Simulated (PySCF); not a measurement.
Gas-phase reaction: 2 In(CH3)3 ⇌ 2 InCH3 + 6 H + C4H6 (butadiene)

Energies from PySCF, thermal terms from the rigid-rotor harmonic-oscillator model, ideal gas at 1 bar. † marks an energy on the PBE0/def2-TZVP geometry and frequencies; other levels use their own. MP2 freezes the core. Open shells (unrestricted): H (multiplicity 2); the rest are closed-shell singlets. In: scalar-relativistic def2 core potential, no spin-orbit coupling. InCH3: computed as isolated molecules; such fragments, hydroxides, amides, oligomers or adducts are transient or little studied in the gas. MP2 isn't extrapolated to the basis-set limit.

```tsv
level	ΔH°(298 K), kJ
BLYP/def2-TZVP†	1459
HF/def2-TZVP†	1199
MP2/def2-TZVPP†	?
PBE/def2-SVP	1472
PBE0/def2-SVP†	1512
r2SCAN/def2-TZVP†	?
ωB97M-V/def2-TZVP†	?
```

Task: Fill in the missing entries.

Result: 
- MP2/def2-TZVPP†, ΔH°(298 K), kJ: 1542
- r2SCAN/def2-TZVP†, ΔH°(298 K), kJ: 1570
- ωB97M-V/def2-TZVP†, ΔH°(298 K), kJ: 1591
